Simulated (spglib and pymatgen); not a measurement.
**Ni3(AsO4)2: one structure**

The cell below is in an arbitrary setting: basis, origin, orientation and order of atoms are not standard.

```
Ni3(AsO4)2
1.0
   -3.53436     5.03036     1.65132
    0.12857    -1.50392    -5.71185
   -6.41839    -4.88433     1.14155
As Ni O
4 6 16
Cartesian
 -1.66865   1.46761  -1.91154
 -6.29955  -2.85734  -3.93240
 -4.96285   3.23890   0.60329
 -6.62177   1.17560  -1.94615
 -4.04025  -0.62564  -2.94146
 -8.94536  -0.30414  -0.08117
 -4.10453   0.12632  -0.08554
 -8.88107  -1.05610  -2.93709
 -1.48428  -0.91389  -4.33571
 -4.75776  -2.60409  -0.90901
 -2.36412   0.51040  -3.13679
 -7.42371   0.99328  -0.45458
 -4.13881   2.69218  -3.88331
 -4.87910   1.59915   1.03692
 -5.55911  -1.95558  -2.69154
 -7.36221   0.27384  -3.18702
 -2.42563   1.22985  -0.40436
 -5.62618  -1.17111   0.28788
 -4.20587   3.47666  -0.90390
 -3.08337  -2.15098  -4.04599
 -6.37712  -3.81620  -0.62632
 -3.13841  -1.39199  -1.19171
 -6.30359  -4.56112  -3.48389
 -8.05304  -0.88649   1.61993
 -8.17078  -1.77697  -1.20362
 -4.99685   0.70867  -1.78664
```

Problem. Find the space group, the conventional cell and the occupied Wyckoff positions.

Solution. Orthorhombic, point group mmm, Pearson symbol oS52; the primitive cell holds 26 atoms. Sites, in one of the equivalent choices of origin:

Space group Cmce (No. 64); a = 5.9079 Å, b = 11.2778 Å, c = 8.1459 Å, α = β = γ = 90.00°

| atom | site | symmetry | x | y | z |
|---|---|---|---|---|---|
| Ni | 4a | 2/m.. | 0.0000 | 0.0000 | 0.0000 |
| Ni | 8e | .2. | 0.2500 | 0.3676 | 0.2500 |
| As | 8f | m.. | 0.0000 | 0.1244 | 0.3842 |
| O | 8f | m.. | 0.0000 | 0.2475 | 0.2642 |
| O | 8f | m.. | 0.0000 | 0.0015 | 0.2507 |
| O | 16g | 1 | 0.2392 | 0.3789 | 0.0009 |

Coordinates from mp-504969 of the Materials Project (computed, not measured). By spglib and pymatgen, symprec 0.01 Å.
